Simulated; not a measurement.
# BaNaCeSbO6 (F-43m): how G0W0 depends on its starting point

One-shot GW is not self-consistent; how far does the start matter for BaNaCeSbO6 (F-43m)?

Calculated with an electronic-structure code; G0W0 on several functionals, plane waves, PAW.

In doubt: one-shot GW on d or f shells is unsure, so the values of those runs are not to be relied on.

## 1. The structure

It takes space group F-43m (No. 216, cubic). The conventional cell has a = 8.487 Å, b = 8.487 Å, c = 8.487 Å, α = 90.00°, β = 90.00°, γ = 90.00°. Na has 12 O at 3.00 Å nearest. Ba has 12 O at 3.00 Å nearest. Nearest to Ce lie 6 O at 2.23 Å. Nearest to Sb lie 6 O at 2.01 Å. Nearest to O lie 1 Sb at 2.01 Å and 1 Ce at 2.23 Å and 2 Na at 3.00 Å and 2 Ba at 3.00 Å. Farther neighbours and most contacts between anions are not listed.

The cell and positions are those that the Materials Project relaxed with its own functionals (PBE, PBE+U or r2SCAN), kept fixed. Spin-orbit coupling is left out unless a step names it.

## 2. G0W0 on PBEsol

Now the one-shot GW correction: screening in the RPA, then the self-energy of the levels asked for. This step takes PAW set soft_1 files.

This step: G0W0 on PBEsol, plane waves, PAW; PAW set soft_1.

The input, input.yaml:

```yaml
crystal:
  lattice:
    - [0.0, 4.24331034, 4.24331034]
    - [4.24331034, 0.0, 4.24331034]
    - [4.24331034, 4.24331034, 0.0]
  atoms:
    - { symbol: Na, position: [0.75, 0.75, 0.75] }
    - { symbol: Ba, position: [0.25, 0.25, 0.25] }
    - { symbol: Ce, position: [0.0, 0.0, 0.0] }
    - { symbol: Sb, position: [0.5, 0.5, 0.5] }
    - { symbol: O, position: [0.73730736, 0.26269264, 0.26269264] }
    - { symbol: O, position: [0.26269264, 0.73730736, 0.73730736] }
    - { symbol: O, position: [0.73730736, 0.73730736, 0.26269264] }
    - { symbol: O, position: [0.26269264, 0.26269264, 0.73730736] }
    - { symbol: O, position: [0.26269264, 0.73730736, 0.26269264] }
    - { symbol: O, position: [0.73730736, 0.26269264, 0.73730736] }
kpoints:
  mp_grid: { grid: [4, 4, 4] }
hamiltonian:
  xc: pbesol
  pseudopotentials: { kind: paw, paw: { folder: soft_1 }, xc_functional: pbe }
scf:
  occupations: { method: fixed }
gw:
  n_empty_bands: 837
  ecut_chi: 180.0
  qp_bands: [v3, c3]
  qp_kpoints: band_edges
  screening: { model: contour_deformation }
```

Command:

```
> dft run input.yaml --threads 2 --pin off --max-ram 92160MiB --backend cuda --events-out ev --progress --plain --runs-dir out --devices 1 --max-vram 13GiB
```

Numbers of over 12 decimals in the logs are rounded to 6 here.

The log of the run:

```text
GPUs: using 1 of 1 available (devices: 1).
Engine: dft, x86_64-unknown-linux-gnu
Pseudopotentials: kind: paw
Pseudopotential: Na, paw, valence charge 9, recommended cutoff 420 eV (normal), soft_1/Na.paw
Pseudopotential: Ba, paw, valence charge 10, recommended cutoff 420 eV (normal), soft_1/Ba.paw
Pseudopotential: Ce, paw, valence charge 12, recommended cutoff 420 eV (normal), soft_1/Ce.paw
Pseudopotential: Sb, paw, valence charge 15, recommended cutoff 420 eV (normal), soft_1/Sb.paw
Pseudopotential: O, paw, valence charge 6, recommended cutoff 420 eV (normal), soft_1/O.paw
Functional definition: PBEsol
  exchange = pbesol_x
  correlation = pbesol_c
device memory: the entry about to start is reckoned to put 2.5 GiB on a device that reports 43.5 GiB free (of which the cap on the GPU budget leaves the run 13.0 GiB)
GPU FFT provider: cuFFT
GPU libraries: cuBLAS 13.8.2, cuFFT 12.4.0, cuSOLVER 12.3.4
Crystal: 10 atoms, lattice volume = 152.807 Å³
Basis set: ecut = 420 eV, 2975 PW (Γ)
Bands: 51, of which v1, the nominal top of the filled ones, is band 41 counted from 1 (40 counted from 0)
Symmetry: 24 space group operations
Space group: F-43m (ITA 216), of the structure as read, at distance tolerance 5.3e-5 Å
k-points: 8 of 64 (time reversal used)
Non-local potential: Na, projectors of the file, l = 0: 3, l = 1: 2, l = 2: 1
Non-local potential: Ba, projectors of the file, l = 0: 3, l = 1: 2, l = 2: 2, l = 3: 2
Non-local potential: Ce, projectors of the file, l = 0: 3, l = 1: 2, l = 2: 2, l = 3: 3
Non-local potential: Sb, projectors of the file, l = 0: 2, l = 1: 2, l = 2: 2, l = 3: 1
Non-local potential: O, projectors of the file, l = 0: 2, l = 1: 2, l = 2: 1
PAW form: soft (Blöchl's): semilocal exchange-correlation on the pseudo side does not see the compensation charge
PAW frozen core: Na, regenerated for the run's functional, and the local potential with it (the file was generated under x = pbe(κ = 0.804, μ = 0.219515), c = pbe(β = 0.066725))
PAW frozen core: Ba, regenerated for the run's functional, and the local potential with it (the file was generated under x = pbe(κ = 0.804, μ = 0.219515), c = pbe(β = 0.066725))
PAW frozen core: Ce, regenerated for the run's functional, and the local potential with it (the file was generated under x = pbe(κ = 0.804, μ = 0.219515), c = pbe(β = 0.066725))
PAW frozen core: Sb, regenerated for the run's functional, and the local potential with it (the file was generated under x = pbe(κ = 0.804, μ = 0.219515), c = pbe(β = 0.066725))
PAW frozen core: O, regenerated for the run's functional, and the local potential with it (the file was generated under x = pbe(κ = 0.804, μ = 0.219515), c = pbe(β = 0.066725))
PAW one-centre angular grid: Na, 110 points (default); XC on 64 Gauss nodes
PAW one-centre angular grid: Ba, 194 points (default); XC on 64 Gauss nodes
PAW one-centre angular grid: Ce, 590 points (default); XC on 64 Gauss nodes
PAW one-centre angular grid: Sb, 590 points (default); XC on 64 Gauss nodes
PAW one-centre angular grid: O, 110 points (default); XC on 64 Gauss nodes
Initial density: superposition of atomic densities (chi_scale 0.1, normalization cell, long waves kept (reshape's long-wave potential 0.01 eV rms))
Initial wavefunctions: pseudopotential atomic-orbital guess
GPU buffer pool allocated for 91125 grid points (all kernels)
GPU transforms: local potential and band sums: pruned to the plane-wave sphere, on 45×45×45
Functional: x = pbesol(κ = 0.804, μ = 0.123457), c = pbesol(β = 0.046)
SCF iter   1: F=—  HF=-23613.122258 eV  |F-HF|=—  |Δ(HF+E_count)|=         —  Δρ=2.88e-1  dr2=2.22e2  ethr=3.10e-3  ⟨swp⟩=4.2  Hψ=1470  notcnv=0  defer=42
preconditioner: auto → Resta (q_TF=auto, 2.459 Å⁻¹)  ε∞=5.1  [insulator: Δε(μ)=0.000 eV  Ē_g=12.883 eV  n_scr=50 (ndim 8)  ℏωp=26.2 eV  f_vac=0.000  ε∞_Penn≈5.1]
SCF iter   2: F=—  HF=-23642.338000 eV  |F-HF|=—  |Δ(HF+E_count)|=    2.92e1  Δρ=2.17e-1  dr2=8.12e1  ethr=3.10e-3  ⟨swp⟩=5.4  Hψ=1320  notcnv=0  defer=55
SCF iter   3: F=—  HF=-23619.242733 eV  |F-HF|=—  |Δ(HF+E_count)|=    2.31e1  Δρ=1.27e-1  dr2=3.03e1  ethr=3.10e-3  ⟨swp⟩=3.8  Hψ=1053  notcnv=0  defer=53
SCF iter   4: F=—  HF=-23607.412485 eV  |F-HF|=—  |Δ(HF+E_count)|=    1.18e1  Δρ=5.60e-2  dr2=5.70e0  ethr=3.10e-3  ⟨swp⟩=4.4  Hψ=1001  notcnv=0  defer=34
SCF iter   5: F=—  HF=-23613.043245 eV  |F-HF|=—  |Δ(HF+E_count)|=    5.63e0  Δρ=4.94e-1  dr2=5.27e2  ethr=3.10e-3  ⟨swp⟩=4.0  Hψ=1087  notcnv=0  defer=33  recentre
SCF iter   6: F=—  HF=-23613.236536 eV  |F-HF|=—  |Δ(HF+E_count)|=   1.93e-1  Δρ=9.08e-2  dr2=1.71e1  ethr=3.10e-3  ⟨swp⟩=4.4  Hψ=1456  notcnv=0  defer=42
SCF iter   7: F=—  HF=-23610.143013 eV  |F-HF|=—  |Δ(HF+E_count)|=    3.09e0  Δρ=7.40e-2  dr2=1.17e1  ethr=3.10e-3  ⟨swp⟩=3.2  Hψ=1023  notcnv=0  defer=44
SCF iter   8: F=—  HF=-23607.669134 eV  |F-HF|=—  |Δ(HF+E_count)|=    2.47e0  Δρ=5.34e-2  dr2=6.14e0  ethr=3.10e-3  ⟨swp⟩=4.0  Hψ=1307  notcnv=0  defer=55
SCF iter   9: F=—  HF=-23606.885963 eV  |F-HF|=—  |Δ(HF+E_count)|=   7.83e-1  Δρ=4.23e-2  dr2=3.85e0  ethr=3.10e-3  ⟨swp⟩=3.1  Hψ=621  notcnv=0  defer=31
SCF iter  10: F=—  HF=-23606.028994 eV  |F-HF|=—  |Δ(HF+E_count)|=   8.57e-1  Δρ=1.57e-2  dr2=5.03e-1  ethr=3.10e-3  ⟨swp⟩=3.0  Hψ=866  notcnv=0  defer=34
[...]
E_nonlocal   = 1183.272550
  E_hartree    = 2230.422101
  E_xc         = -902.684677
  E_vxc        = -984.608862  (∫ρ·V_xc dr)
  E_paw        = -16290.825407  (= ΣΔE_a)
  E_vpaw       = -846.365937  (= ΣTr[D̂ρ^β])
  E_aug_tail   = 0.004700  (compensation charges beyond the density's cutoff)
  E_ewald      = -5580.299164
  E_core_change = 0.975564  (= ΣΔE_core)
  E_smearing   = -0.000000  (= −TS)
  E_closure    = 0.000000  (closes the sum)
  Σ components = -23605.937997   (vs F -23605.937997, Δ=0.00e0)
--- Band table (eV; the first three rows and the last of 8) ---
  k-point 0: bands = [... 37 lower, 6.5070, 7.5531, 7.5531, 7.5531, 9.4333, 9.7255, 9.7255, 9.7255, ... 6 higher]
  k-point 1: bands = [... 37 lower, 6.5619, 7.3595, 7.3595, 7.3755, 9.4391, 9.6998, 9.6998, 9.7609, ... 6 higher]
  k-point 2: bands = [... 37 lower, 6.7874, 7.1010, 7.1419, 7.1419, 9.4438, 9.6088, 9.6798, 9.6798, ... 6 higher]
  k-point 7: bands = [... 37 lower, 6.4950, 6.5461, 7.0729, 7.2821, 9.4486, 9.6726, 9.7025, 9.7071, ... 6 higher]
--- G₀W₀: contour deformation, 7 samples at zero and on the imaginary axis and 1 off it, 64 q-points, 837 empty bands' worth ---
  eigenvalues of the whole cell's RPA ε∞ on this k-mesh (on a slab, of 1 + 4πα/V) = 4.6868, 4.6868, 4.6868; static W/v taken at q = 0 is 0.213366
  bands read: the sum over 878 bands ends inside a degenerate multiplet in 3 slots, whose members it reads at an even weight; the widest, k=0: bands 877 to 879 (counted from 1) at 2/3 each
  gw.qp_kpoints: band_edges: 8 of 8 stored k-points solved, in 1 pass; an edge of the gap read off the rows below is read off those points alone
  `?` marks the rows in doubt; gw_qp.tsv's column doubts and the gw_qp event give each row's grounds
    ik  band        ε_KS         Σx   Σc(E_QP)       V_xc       Z   E_QP_lin       E_QP  E_QP is
     0    39      7.5531   -25.8178     4.6586   -20.4829  0.7089     6.8647     6.8769  root
     0    40      7.5531   -25.8178     4.6586   -20.4829  0.7089     6.8647     6.8769  root
     0    41      7.5531   -25.8178     4.6586   -20.4829  0.7089     6.8647     6.8769  root
     0    42      9.4333   -22.5030   -13.1450   -37.5020  0.5636    11.6728    11.2872  root ?
     0    43      9.7255   -23.6971   -12.2040   -37.7063  0.5648    11.8866    11.5307  root ?
     0    44      9.7255   -23.6971   -12.2040   -37.7063  0.5648    11.8866    11.5307  root ?
     1    39      7.3595   -25.5270     4.5678   -20.2871  0.7079     6.6746     6.6874  root
     1    40      7.3595   -25.5270     4.5678   -20.2871  0.7079     6.6746     6.6874  root
     1    41      7.3755   -25.6828     4.5317   -20.5108  0.7048     6.7238     6.7352  root
     1    42      9.4391   -22.5610   -13.1732   -37.5864  0.5628    11.6795    11.2913  root ?
     1    43      9.6998   -23.6497   -12.2667   -37.7391  0.5657    11.8792    11.5226  root ?
     1    44      9.6998   -23.6497   -12.2667   -37.7391  0.5657    11.8792    11.5226  root ?
     2    39      7.1010   -25.5342     4.4188   -20.5205  0.6966     6.4952     6.5060  root
     2    40      7.1419   -25.4668     4.3364   -20.4758  0.7114     6.4751     6.4873  root
     2    41      7.1419   -25.4668     4.3364   -20.4758  0.7114     6.4751     6.4873  root
     2    42      9.4438   -22.6025   -13.1235   -37.6513  0.5622    11.6849    11.3690  root ?
     2    43      9.6088   -23.9680   -10.9981   -36.8983  0.5937    11.8298    11.5411  root ?
     2    44      9.6798   -23.6366   -12.3098   -37.7815  0.5663    11.8732    11.5148  root ?
     3    39      7.1805   -25.3485     4.5156   -20.1741  0.7050     6.5088     6.5218  root
     3    40      7.1805   -25.3485     4.5156   -20.1741  0.7050     6.5088     6.5218  root
     3    41      7.5418   -25.7874     4.6596   -20.4493  0.7088     6.8509     6.8633  root
     3    42      9.4402   -22.5679   -13.1767   -37.5965  0.5627    11.6806    11.2922  root ?
     3    43      9.7022   -23.6404   -12.1977   -37.6571  0.5664    11.8745    11.5211  root ?
     3    44      9.7022   -23.6404   -12.1977   -37.6571  0.5664    11.8745    11.5211  root ?
     4    39      6.8846   -25.2276     4.3650   -20.2332  0.7026     6.2425     6.2552  root
     4    40      6.8923   -25.0560     4.2981   -20.0963  0.7106     6.2172     6.2307  root
     4    41      7.3829   -25.6183     4.5551   -20.3987  0.7077     6.7061     6.7184  root
     4    42      9.4461   -22.6229   -13.1253   -37.6773  0.5620    11.6872    11.3752  root ?
     4    43      9.6691   -23.6946   -12.0865   -37.6291  0.5711    11.8698    11.5172  root ?
     4    44      9.6872   -23.6561   -12.2719   -37.7599  0.5664    11.8759    11.5191  root ?
     5    39      7.0680   -25.4296     4.2655   -20.5335  0.7099     6.4260     6.4374  root
     5    40      7.1854   -25.1900     4.5505   -19.9475  0.7088     6.4792     6.4935  root
     5    41      7.1993   -25.4770     4.4672   -20.3776  0.7024     6.5552     6.5671  root
     5    42      9.4452   -22.6177   -13.1210   -37.6663  0.5621    11.6861    11.3728  root ?
     5    43      9.6653   -23.6444   -12.1093   -37.6027  0.5713    11.8671    11.5143  root ?
     5    44      9.7185   -23.6641   -12.1847   -37.6552  0.5655    11.8794    11.5250  root ?
     6    39      6.6209   -25.0530     4.2370   -20.1957  0.7052     5.9879     6.0005  root
     6    40      6.6209   -25.0530     4.2370   -20.1957  0.7052     5.9879     6.0005  root
     6    41      7.5306   -25.7578     4.6609   -20.4160  0.7087     6.8371     6.8497  root
     6    42      9.4453   -22.6084   -13.1256   -37.6620  0.5621    11.6863    11.3733  root ?
     6    43      9.6615   -23.6504   -12.2483   -37.7448  0.5683    11.8653    11.5076  root ?
     6    44      9.6615   -23.6504   -12.2483   -37.7448  0.5683    11.8653    11.5076  root ?
     7    39      6.5461   -24.7165     4.3267   -19.7481  0.7014     5.8892     5.9043  root
     7    40      7.0729   -25.0904     4.5298   -19.8758  0.7076     6.3740     6.3882  root
     7    41      7.2821   -25.4761     4.5343   -20.2754  0.7068     6.6029     6.6158  root
     7    42      9.4486   -22.6454   -13.1340   -37.7093  0.5617    11.6898    11.3785  root ?
     7    43      9.6726   -23.5869   -12.2698   -37.6930  0.5671    11.8643    11.5088  root ?
     7    44      9.7025   -23.7161   -12.2875   -37.8306  0.5656    11.8890    11.5296  root ?
[key lines of the parts left out:]
SCF converged after 18 iterations
Free energy (F): -23605.937997 eV
Fermi energy:    7.553145 eV
```

Run time: 42 s. Hardware: 1 × NVIDIA H100 80GB HBM3 (shared by 6 runs) with 2 threads of AMD EPYC 7R13 (Zen 3), shared host; peak memory 2.6 GiB.

The column dr2 measures how far the density is from self-consistency, as an energy; F and HF (Harris–Foulkes) agree once it is small.

Numbers from this step:

```
bands summed                                 : 878
RPA ε∞ on this mesh (eigenvalues)            : 4.687, 4.687, 4.687
plane waves in the screening matrix          : 869
q-points in the mesh                         : 64
G0W0 gap on the mesh                         : 4.410 eV
k of the valence top                         : 0, 0, 0
k of the conduction bottom                   : 0, 0, 0
starting gap on the mesh                     : 1.880 eV
Z at the valence top                         : 0.7089
Z at the conduction bottom                   : 0.5636
least direct G0W0 gap on the computed points : 4.410 eV
```

The gap on the mesh goes from 1.88 eV to 4.41 eV, a correction of +2.53 eV. The program marks an edge row as in doubt. Between the two edge states, bare exchange in place of the xc potential would open the gap by 20.33 eV, and correlation takes back 17.80 eV.

(Continued in part 2 of 2.)

[Paths, hosts, dates, memory and timing lines, banners, echoed tables and standing remarks are left out of the program output.]

[Logs are printed without paths, hosts, clocks, repeated set-up lines and the standing remarks that a program may print on its own settings, such as how far it seeks lower states.]

[Runs of the session that timed out or met a known fault of the program may be left out.]

[Cells called generated may have been cut or substituted from an entry of the Crystallography Open Database or the Materials Project.]

[Hosts, paths, dates, database ids (printed as entryN), source tags and the programs' standing remarks are cut or masked in the printed files.]
